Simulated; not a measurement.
## The Al2Se2 bilayer (AB) under a gate

Aim: charge, voltage and capacitance of the Al2Se2 bilayer (AB) in a field-effect set-up.

Calculated with an electronic-structure code; plane-wave DFT, PBE-D3(BJ), built-in PAW.

Report form: the programs' logs are mostly left out.

### Step 1. Starting point

The cell holds 8 atoms: 4 Se and 4 Al. Cell: a = 3.806 Å, b = 3.806 Å, c = 55.381 Å, α = 90.0°, β = 90.0°, γ = 120.0°. Regions: layer 1: Al2Se2, 4 atoms (2 Se and 2 Al); layer 2: Al2Se2, 4 atoms (2 Se and 2 Al). Vacuum lies along c.

### Step 2. Relaxing the slab

The starting cell is a guess, so the in-plane lattice and the atoms are relaxed first, with the slab cut off from its images along the normal.

input.yaml

```yaml
crystal:
  lattice:
    - [3.8064, 0.0, 0.0]
    - [-1.9032, 3.296439097, 0.0]
    - [0.0, 0.0, 55.3808295053]
  atoms:
    - { symbol: Se, position: [0.3333333333, 0.6666666667, 0.3900266607] }
    - { symbol: Al, position: [0.0, 0.0, 0.4091706025] }
    - { symbol: Al, position: [0.0, 0.0, 0.452868034] }
    - { symbol: Se, position: [0.3333333333, 0.6666666667, 0.4720119757] }
    - { symbol: Se, position: [0.6666666667, 0.3333333333, 0.5279880243] }
    - { symbol: Al, position: [0.3333333333, 0.6666666667, 0.547131966] }
    - { symbol: Al, position: [0.3333333333, 0.6666666667, 0.5908293975] }
    - { symbol: Se, position: [0.6666666667, 0.3333333333, 0.6099733393] }
  periodic: [true, true, false]
kpoints:
  mp_grid: { grid: [12, 12, 1] }
hamiltonian:
  xc: pbe
  dispersion: d3bj
scf:
  occupations: { method: fermi_dirac, width: 0.05 }
  convergence: { dr2_threshold: 1.0e-09 }
relax:
  f_tol: 0.004
  max_steps: 90
  cell: {}
output:
  write_potential: true
  write_density: true
  volumetric_format: npy
```

On the command line:

```bash
> dft run input.yaml --threads 4 --pin off --max-ram 16384MiB --backend cpu --events-out ev --progress --plain --runs-dir out
```

Elapsed: 2.2 min, on 4 threads of Arm Neoverse V1, shared host; peak memory 1.3 GiB; 8.6 min of CPU time.

Step by step:

| step | energy less that of the first step (eV) | largest force component (eV/Å) | volume (Å³) |
| --- | --- | --- | --- |
| 1 | 0.0000 | 0.6080 | 694.89 |
| 2 | -0.2365 | 0.3048 | 676.08 |
| 3 | -0.2919 | 0.1675 | 674.10 |
| 4 | -0.2974 | 0.0134 | 667.81 |
| 5 | -0.2977 | 0.0059 | 668.52 |
| 6 | -0.2977 | 0.0004 | 668.22 |
| 7* | -0.2968 | 0.0004 | 668.22 |

Relaxation steps marked * repeat the geometry before them on a plane-wave basis chosen anew for their cell, so energy and pressure can jump there.

Forces are held to the 6 operations that the run works with; a distortion that breaks them can't arise in this run.

| cell as run | before | after | change |
| --- | --- | --- | --- |
| a (Å) | 3.806 | 3.733 | -1.9 % |
| b (Å) | 3.806 | 3.733 | -1.9 % |

The atoms that moved most (Å, along periodic axes as changes of fractional coordinates times the final cell, across vacuum about the mean position):

| atom | dx | dy | dz | length |
| --- | --- | --- | --- | --- |
| Se1 | 0.000 | 0.000 | -0.439 | 0.439 |
| Se8 | 0.000 | 0.000 | 0.439 | 0.439 |
| Al2 | 0.000 | 0.000 | -0.324 | 0.324 |
| Al7 | 0.000 | 0.000 | 0.324 | 0.324 |
| Al6 | 0.000 | 0.000 | 0.181 | 0.181 |
| Al3 | 0.000 | 0.000 | -0.181 | 0.181 |
| Se4 | 0.000 | 0.000 | -0.069 | 0.069 |
| Se5 | 0.000 | 0.000 | 0.069 | 0.069 |

Final coordinates:

```cif
data_structure
_symmetry_space_group_name_H-M 'P 1'
_symmetry_Int_Tables_number 1
_cell_length_a 3.7326
_cell_length_b 3.7326
_cell_length_c 55.3808
_cell_angle_alpha 90.000
_cell_angle_beta 90.000
_cell_angle_gamma 120.000
_cell_volume 668.22
loop_
_atom_site_label
_atom_site_type_symbol
_atom_site_fract_x
_atom_site_fract_y
_atom_site_fract_z
_atom_site_occupancy
Se1 Se 0.33333 0.66667 0.38211 1
Al2 Al 0.00000 0.00000 0.40332 1
Al3 Al 0.00000 0.00000 0.44961 1
Se4 Se 0.33333 0.66667 0.47077 1
Se5 Se 0.66667 0.33333 0.52923 1
Al6 Al 0.33333 0.66667 0.55040 1
Al7 Al 0.33333 0.66667 0.59668 1
Se8 Se 0.66667 0.33333 0.61789 1
```

The lattice constant a goes from 3.806 to 3.733 Å.

### Step 3. Gated layer, added electrons 0, start network

The slab is cut off from its images along the normal. A charged sheet stands for each gate, the layer takes the opposite charge, and a barrier ahead of the sheet keeps electrons from leaking to it. The uncharged case sets the zero; a dense mesh is needed because few carriers fill a small part of the zone.

The cell differs from the one that the last finished run ended in (c 55.381 → 55.258 Å).

input.yaml

```yaml
crystal:
  lattice:
    - [3.7326290287, 0.0, 0.0]
    - [-1.8663145143, 3.2325515617, 0.0]
    - [0.0, 0.0, 55.2579602178]
  atoms:
    - { symbol: Se, position: [0.3333333333, 0.6666666667, 0.3818454376] }
    - { symbol: Al, position: [0.0, 0.0, 0.4031025217] }
    - { symbol: Al, position: [0.0, 0.0, 0.4494952506] }
    - { symbol: Se, position: [0.3333333333, 0.6666666667, 0.4707042898] }
    - { symbol: Se, position: [0.6666666667, 0.3333333333, 0.5292955949] }
    - { symbol: Al, position: [0.3333333333, 0.6666666667, 0.5505100308] }
    - { symbol: Al, position: [0.3333333333, 0.6666666667, 0.5968976415] }
    - { symbol: Se, position: [0.6666666667, 0.3333333333, 0.6181545624] }
  periodic: [true, true, false]
  symmetry: { detect: true }
kpoints:
  mp_grid: { grid: [42, 42, 1] }
  band_path:
    path: [[0, 0, 0], [0.5, 0, 0], [0.33333333, 0.33333333, 0], [0, 0, 0]]
    npoints: 16
hamiltonian:
  xc: pbe
  dispersion: d3bj
scf:
  occupations: { method: fermi_dirac, width: 0.02585 }
  convergence: { dr2_threshold: 1.0e-10 }
output:
  forces: true
  eigenvalues: true
  dos: { projected: true, e_range: [-3, 3], de: 0.01 }
  write_potential: true
  write_density: true
  volumetric_format: npy
  elf: true
external_charges:
  - { charge: 0, barrier: 10, axis: 3, height: 37.658, sigma: 0.25 }
```

It took 4.8 min on 4 threads; peak memory 3.4 GiB; 19 min of CPU time.

Numbers from this step:

```
gap on the k-mesh                                                                   : 1.645 eV
gap along the path                                                                  : 1.646 eV
smallest direct gap along the path                                                  : 2.512 eV
gap, the smaller of path and mesh                                                   : 1.645 eV
potential beyond the upper barrier and gate, less the barrier, from the Fermi level : 4.697 eV
```

The electron's electrostatic potential energy less the Fermi level oscillates, so the rows of the table below give means over windows of 2 Å about each position, cut where the curve ends. Its maxima inside the range that stand out by 2 % of the span (Å: eV): 23.6: -1.18, 27.6: 1.40, 31.7: -1.18. Its minima: 21.7: -4.28, 25.3: -4.30, 29.9: -4.31, 33.6: -4.29.

Running mean over a fixed 2.5 Å (it still follows the layers) of the planar mean; beyond a gate it holds the 10 eV model barrier. Table of electron's electrostatic potential energy less the Fermi level by z; means over each step:

z (Å), electron's electrostatic potential energy less the Fermi level (eV) and a bar from the least value:
```
        4        4.7 ##############
        6        4.7 ##############
        8        4.7 ##############
       10        4.7 ##############
       12        4.7 ##############
       14        4.7 ##############
       16        4.7 ##############
       18        4.6 #############
       20        1.0 #######
       22       -3.4 
       24       -2.0 ##
       26       -2.7 #
       28        0.4 ######
       30       -3.4 
       32       -1.8 ###
       34       -2.9 #
       36        3.6 ############
       38       11.0 ########################
       40       14.7 ##############################
       42       14.7 ##############################
       44       14.7 ##############################
       46       14.7 ##############################
       48       14.7 ##############################
       50       14.7 ##############################
```

The density of states has structure finer than the step of the table below, so its rows give means over 0.1 eV, whole bins alone (the curve runs from -3 to 2.79 eV). Peaks (eV: height): -2.97: 11.1, -2.86: 11.3, -2.76: 14.1, -2.61: 11.3, -2.02: 11.6, -1.29: 11.1, -0.85: 11.2.

Table of density of states by energy, zero at the Fermi level of the run, which the smearing sets inside the gap; means over each step:

| energy (eV) | density of states (states/eV a cell) |
| --- | --- |
| -2.9 | 9.97 |
| -2.8 | 9.72 |
| -2.7 | 10.0 |
| -2.6 | 8.02 |
| -2.5 | 3.43 |
| -2.4 | 3.16 |
| -2.3 | 2.94 |
| -2.2 | 2.80 |
| -2.1 | 5.12 |
| -2.0 | 8.72 |
| -1.9 | 5.38 |
| -1.8 | 3.76 |
| -1.7 | 2.45 |
| -1.6 | 2.44 |
| -1.5 | 2.80 |
| -1.4 | 3.82 |
| -1.3 | 6.80 |
| -1.2 | 1.24 |
| -1.1 | 1.16 |
| -1.0 | 1.35 |
| -0.9 | 3.20 |
| -0.8 | 1.12 |
| -0.7 | 0 |
| -0.6 | 0 |
| -0.5 | 0 |
| -0.4 | 0 |
| -0.3 | 0 |
| -0.2 | 0 |
| -0.1 | 0 |
| 0.0 | 0 |
| 0.1 | 0 |
| 0.2 | 0 |
| 0.3 | 0 |
| 0.4 | 0 |
| 0.5 | 0 |
| 0.6 | 0 |
| 0.7 | 0 |
| 0.8 | 0.472 |
| 0.9 | 1.41 |
| 1.0 | 3.04 |
| 1.1 | 3.71 |
| 1.2 | 5.02 |
| 1.3 | 3.42 |
| 1.4 | 2.58 |
| 1.5 | 2.15 |
| 1.6 | 1.87 |
| 1.7 | 1.66 |
| 1.8 | 1.57 |
| 1.9 | 1.46 |
| 2.0 | 1.80 |
| 2.1 | 2.42 |
| 2.2 | 2.63 |
| 2.3 | 2.66 |
| 2.4 | 2.74 |
| 2.5 | 2.93 |
| 2.6 | 3.46 |
| 2.7 | 4.03 |

Projected DOS per atom over height of the atomic layer and energy from the Fermi level. Layers: Se Al Al Se Se Al Al Se from below.

Values in states/eV, 22 rows by 8 columns, each cell a mean:
```
0.26 0.66 0.67 0.26 0.25 0.64 0.60 0.24
0.18 0.46 0.44 0.18 0.18 0.43 0.44 0.18
0.15 0.38 0.37 0.15 0.16 0.39 0.41 0.17
0.10 0.25 0.24 0.10 0.10 0.26 0.26 0.11
0.14 0.29 0.28 0.14 0.14 0.29 0.29 0.14
0.27 0.45 0.45 0.27 0.28 0.46 0.46 0.28
0.34 0.51 0.53 0.34 0.33 0.52 0.49 0.32
0.06 0.08 0.12 0.06 0.06 0.10 0.09 0.06
0.00 0.00 0.00 0.00 0.00 0.00 0.00 0.00
0.00 0.00 0.00 0.00 0.00 0.00 0.00 0.00
0.00 0.00 0.00 0.00 0.00 0.00 0.00 0.00
0.00 0.00 0.00 0.00 0.00 0.00 0.00 0.00
0.00 0.00 0.00 0.00 0.00 0.00 0.00 0.00
0.15 0.07 0.07 0.19 0.19 0.07 0.07 0.15
0.19 0.12 0.13 0.26 0.25 0.13 0.12 0.18
0.62 0.37 0.40 0.56 0.56 0.40 0.36 0.62
0.33 0.32 0.33 0.33 0.33 0.33 0.32 0.34
0.58 0.46 0.46 0.50 0.50 0.46 0.46 0.59
0.81 0.60 0.61 0.82 0.80 0.63 0.63 0.85
0.64 0.12 0.11 0.63 0.63 0.11 0.12 0.64
1.56 0.25 0.33 1.63 1.70 0.31 0.24 1.40
2.09 0.41 0.41 1.84 1.83 0.40 0.41 2.15
```
Columns: height of the atomic layer (Å) from 21.1 to 34.2 (not evenly spaced); rows upwards: energy from the Fermi level (eV) from -2.98 to 2.77.

Electronic bands along the path, in eV, zero at the Fermi level of the run, which the smearing sets inside the gap:

| point | band 35 | band 36 | band 37 | band 38 | band 39 | band 40 | band 41 | band 42 |
| --- | --- | --- | --- | --- | --- | --- | --- | --- |
| Γ | -1.76 | -1.76 | -1.61 | -0.89 | 1.76 | 2.14 | 2.52 | 2.56 |
| halfway | -2.42 | -2.36 | -1.30 | -1.03 | 1.77 | 1.92 | 2.74 | 2.81 |
| M | -2.84 | -2.77 | -2.14 | -2.05 | 0.80 | 0.96 | 1.97 | 2.06 |
| halfway | -2.82 | -2.63 | -2.05 | -2.03 | 1.18 | 1.22 | 2.63 | 2.86 |
| K | -2.65 | -2.62 | -2.10 | -2.05 | 0.91 | 0.93 | 2.90 | 3.06 |
| halfway | -2.97 | -2.93 | -1.27 | -1.11 | 2.20 | 2.26 | 3.26 | 3.44 |
| Γ | -1.76 | -1.76 | -1.61 | -0.89 | 1.76 | 2.14 | 2.52 | 2.56 |

ELF in the ca plane at fractional y = 0.667, with atoms of Se and Al within 0.2 Å of it. It is the smooth field of the valence electrons, not physical close to the nuclei.

Values, 6 rows by 16 columns, each cell a mean:
```
0.00 0.00 0.00 0.00 0.00 0.01 0.08 0.26 0.37 0.48 0.57 0.35 0.31 0.09 0.27 0.69
0.00 0.00 0.00 0.00 0.00 0.03 0.20 0.43 0.49 0.43 0.50 0.45 0.47 0.20 0.22 0.66
0.00 0.00 0.00 0.00 0.02 0.25 0.71 0.76 0.71 0.24 0.19 0.63 0.76 0.67 0.10 0.40
0.00 0.00 0.00 0.00 0.04 0.44 0.85 0.46 0.64 0.19 0.10 0.61 0.41 0.83 0.16 0.15
0.00 0.00 0.00 0.00 0.04 0.41 0.83 0.59 0.68 0.20 0.11 0.63 0.55 0.81 0.13 0.19
0.00 0.00 0.00 0.00 0.01 0.16 0.59 0.74 0.70 0.30 0.28 0.61 0.75 0.55 0.11 0.51
```
Columns run along c (16.0 Å, from fractional 0.25 to 0.54 of the cell), rows up along a (3.7 Å). Atoms in or near the plane, at fractional coordinates: Se at (0.38, 0.33), Se at (0.47, 0.33).

Electrostatic potential energy in the ca plane at fractional y = 0.667, with atoms of Se and Al within 0.2 Å of it. With pseudopotentials it is smooth inside the atoms' cores, unlike the true potential.

Values in eV, 6 rows by 16 columns, each cell a mean:
```
  0   0   0   0   0   0  -1  -3  -8  -6  -5  -9  -4  -1  -1  -7
  0   0   0   0   0   0  -1  -4  -8  -5  -4  -8  -5  -2  -1  -6
  0   0   0   0   0   0  -4 -18 -10  -3  -2  -7 -18  -7  -1  -4
  0   0   0   0   0   0  -9 -16 -16  -2  -1 -12 -16 -14  -1  -4
  0   0   0   0   0   0  -8 -19 -15  -2  -2 -11 -19 -13  -1  -4
  0   0   0   0   0   0  -2 -12  -8  -4  -3  -6 -13  -4  -1  -4
```
Columns run along c (16.0 Å, from fractional 0.25 to 0.54 of the cell; values clipped at the 3rd and 97th percentile), rows up along a (3.7 Å). Atoms in or near the plane, at fractional coordinates: Se at (0.38, 0.33), Se at (0.47, 0.33).

Valence density in the ca plane at fractional y = 0.667, with atoms of Se and Al within 0.2 Å of it. It is the smooth field of the valence electrons, not physical close to the nuclei.

Values in e/Å³, 6 rows by 16 columns, each cell a mean:
```
 0  0  0  0  0  0  0  0  0  0  0  0  0  0  0  0
 0  0  0  0  0  0  0  0  0  0  0  0  0  0  0  0
 0  0  0  0  0  0  0  1  0  0  0  0  1  0  0  0
 0  0  0  0  0  0  0 15  2  0  0  1 15  1  0  0
 0  0  0  0  0  0  0  8  1  0  0  0  9  1  0  0
 0  0  0  0  0  0  0  1  0  0  0  0  1  0  0  0
```
Columns run along c (16.0 Å, from fractional 0.25 to 0.54 of the cell), rows up along a (3.7 Å). Atoms in or near the plane, at fractional coordinates: Se at (0.38, 0.33), Se at (0.47, 0.33).

The gap, the smaller of path and mesh, is 1.645 eV.

### Step 4. Gated layer, added electrons 1×10¹³ per cm², start atoms

Edit input.yaml of step 3 so:

```diff
@@ -16,7 +16,5 @@
   symmetry: { detect: true }
+total_charge: -0.012066
 kpoints:
   mp_grid: { grid: [42, 42, 1] }
-  band_path:
-    path: [[0, 0, 0], [0.5, 0, 0], [0.33333333, 0.33333333, 0], [0, 0, 0]]
-    npoints: 16
 hamiltonian:
@@ -30,3 +28,2 @@
   eigenvalues: true
-  dos: { projected: true, e_range: [-3, 3], de: 0.01 }
   write_potential: true
@@ -34,4 +31,4 @@
   volumetric_format: npy
-  elf: true
 external_charges:
   - { charge: 0, barrier: 10, axis: 3, height: 37.658, sigma: 0.25 }
+  - { charge: 0.012066, axis: 3, height: 39.158, sigma: 0.5 }
```

Elapsed: 4.7 min, on 4 threads; peak memory 3.4 GiB.

Numbers from this step:

```
energy at zero smearing                                                             : -24034.0506 eV
potential beyond the upper barrier and gate, less the barrier, from the Fermi level : 3.149 eV
```

Against the uncharged case this takes +1.55 V.

### Step 5. Gated layer, added electrons 3×10¹³ per cm², start atoms

Edit input.yaml of step 4 so:

```diff
@@ -16,3 +16,3 @@
   symmetry: { detect: true }
-total_charge: -0.012066
+total_charge: -0.036198
 kpoints:
@@ -33,2 +33,2 @@
   - { charge: 0, barrier: 10, axis: 3, height: 37.658, sigma: 0.25 }
-  - { charge: 0.012066, axis: 3, height: 39.158, sigma: 0.5 }
+  - { charge: 0.036198, axis: 3, height: 39.158, sigma: 0.5 }
```

Wall time 4.7 min (4 threads); peak memory 3.4 GiB; 19 min of CPU time.

Against the uncharged case this takes +3.04 V.

### Step 6. Gated layer, added electrons 6×10¹³ per cm², start atoms

Edit input.yaml of step 5 so:

```diff
@@ -16,3 +16,3 @@
   symmetry: { detect: true }
-total_charge: -0.036198
+total_charge: -0.072395
 kpoints:
@@ -33,2 +33,2 @@
   - { charge: 0, barrier: 10, axis: 3, height: 37.658, sigma: 0.25 }
-  - { charge: 0.036198, axis: 3, height: 39.158, sigma: 0.5 }
+  - { charge: 0.072395, axis: 3, height: 39.158, sigma: 0.5 }
```

Elapsed: 4.4 min, on 4 threads; peak memory 3.4 GiB.

Against the uncharged case this takes +5.19 V.

### Step 7. Gated layer, added electrons 10×10¹³ per cm², start atoms

Edit input.yaml of step 6 so:

```diff
@@ -16,3 +16,3 @@
   symmetry: { detect: true }
-total_charge: -0.072395
+total_charge: -0.120659
 kpoints:
@@ -33,2 +33,2 @@
   - { charge: 0, barrier: 10, axis: 3, height: 37.658, sigma: 0.25 }
-  - { charge: 0.072395, axis: 3, height: 39.158, sigma: 0.5 }
+  - { charge: 0.120659, axis: 3, height: 39.158, sigma: 0.5 }
```

It took 5.4 min on 4 threads; peak memory 3.4 GiB; 22 min of CPU time.

Against the uncharged case this takes +7.94 V.

### Step 8. Gated layer, added electrons -1×10¹³ per cm², start atoms

Edit input.yaml of step 7 so:

```diff
@@ -16,3 +16,3 @@
   symmetry: { detect: true }
-total_charge: -0.120659
+total_charge: 0.012066
 kpoints:
@@ -33,2 +33,2 @@
   - { charge: 0, barrier: 10, axis: 3, height: 37.658, sigma: 0.25 }
-  - { charge: 0.120659, axis: 3, height: 39.158, sigma: 0.5 }
+  - { charge: -0.012066, axis: 3, height: 39.158, sigma: 0.5 }
```

It took 4.5 min on 4 threads; peak memory 3.4 GiB; 18 min of CPU time.

Against the uncharged case this takes -1.56 V.

### Step 9. Gated layer, added electrons -3×10¹³ per cm², start atoms

Edit input.yaml of step 8 so:

```diff
@@ -16,3 +16,3 @@
   symmetry: { detect: true }
-total_charge: 0.012066
+total_charge: 0.036198
 kpoints:
@@ -33,2 +33,2 @@
   - { charge: 0, barrier: 10, axis: 3, height: 37.658, sigma: 0.25 }
-  - { charge: -0.012066, axis: 3, height: 39.158, sigma: 0.5 }
+  - { charge: -0.036198, axis: 3, height: 39.158, sigma: 0.5 }
```

It took 4.8 min on 4 threads; peak memory 3.4 GiB.

Against the uncharged case this takes -3.10 V.

### Step 10. Gated layer, added electrons -6×10¹³ per cm²

Edit input.yaml of step 9 so:

```diff
@@ -16,5 +16,8 @@
   symmetry: { detect: true }
-total_charge: 0.036198
+total_charge: 0.072395
 kpoints:
   mp_grid: { grid: [42, 42, 1] }
+  band_path:
+    path: [[0, 0, 0], [0.5, 0, 0], [0.33333333, 0.33333333, 0], [0, 0, 0]]
+    npoints: 16
 hamiltonian:
@@ -28,2 +31,3 @@
   eigenvalues: true
+  dos: { projected: true, e_range: [-3, 3], de: 0.01 }
   write_potential: true
@@ -31,4 +35,5 @@
   volumetric_format: npy
+  elf: true
 external_charges:
   - { charge: 0, barrier: 10, axis: 3, height: 37.658, sigma: 0.25 }
-  - { charge: -0.036198, axis: 3, height: 39.158, sigma: 0.5 }
+  - { charge: -0.072395, axis: 3, height: 39.158, sigma: 0.5 }
```

It took 5.8 min on 4 threads; peak memory 3.4 GiB; 23 min of CPU time.

The density of states has structure finer than the step of the table below, so its rows give means over 0.2 eV, whole bins alone (the curve runs from -3 to 1.99 eV). Peaks (eV: height): -2.74: 8.86, -2.25: 12.6, -2.17: 11.2, -2.08: 14.7, -1.83: 14.4, -0.61: 11.6, -0.02: 11.8.

Density of states against energy, zero at the Fermi level; means over each step:

energy (eV), density of states (states/eV a cell) and a bar:
```
     -2.8        6.4 ####################
     -2.6        6.8 #####################
     -2.4        7.1 ######################
     -2.2        9.7 ##############################
     -2.0        7.4 #######################
     -1.8        7.4 #######################
     -1.6        4.4 ##############
     -1.4        5.5 #################
     -1.2        3.7 ############
     -1.0        4.1 #############
     -0.8        3.6 ###########
     -0.6        4.2 #############
     -0.4        1.2 ####
     -0.2        1.5 #####
      0.0        1.9 ######
      0.2        0.0 
      0.4        0.0 
      0.6        0.0 
      0.8        0.0 
      1.0        0.0 
      1.2        0.0 
      1.4        0.4 #
      1.6        1.8 ######
      1.8        2.6 ########
```

Against the uncharged case this takes -5.35 V.

(Part 1 of 2 ends here.)

[Logs are printed without paths, hosts, clocks, repeated set-up lines and the standing remarks that a program may print on its own settings, such as how far it seeks lower states.]

[Hosts, paths, dates, database ids (printed as entryN), source tags and the programs' standing remarks are cut or masked in the printed files.]

[Maps of the electrostatic potential energy from the program leave out the sawtooth potential of an applied field or a dipole correction, so their vacuum need not be flat; planar profiles and work functions include it.]

[The density of states shown here was stored with 400 of the rows of the run's finer table, so its peaks can read low, often by over a quarter, or be missed, and its means over a window can be off by a tenth or more.]
